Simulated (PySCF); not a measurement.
Gas-phase reaction: GeCl3 + CCl3 → GeCl2 + CCl4

Method: PySCF energies (xtb for GFN2) plus ideal-gas RRHO corrections (1 bar). † marks an energy on the PBE0/def2-TZVP geometry and frequencies; other levels use their own. 6-31G* has spherical d functions here. Open shells (unrestricted): GeCl3 (multiplicity 2), CCl3 (multiplicity 2); the rest are closed-shell singlets. GFN2 has no spin-polarisation term. Ge: all electrons, no relativistic terms. GeCl3: computed as isolated molecules; such fragments, hydroxides, amides, oligomers or adducts are transient or little studied in the gas.

```tsv
level	ΔH°(298 K), kJ
GFN2-xTB	-141
HF/6-31G*	___
M06-2X/def2-TZVP†	-58
PBE/def2-TZVP†	-70
PBE0/def2-QZVP†	___
```

Problem. Fill in the missing entries.

Solution. 
- HF/6-31G*, ΔH°(298 K), kJ: 13
- PBE0/def2-QZVP†, ΔH°(298 K), kJ: -57
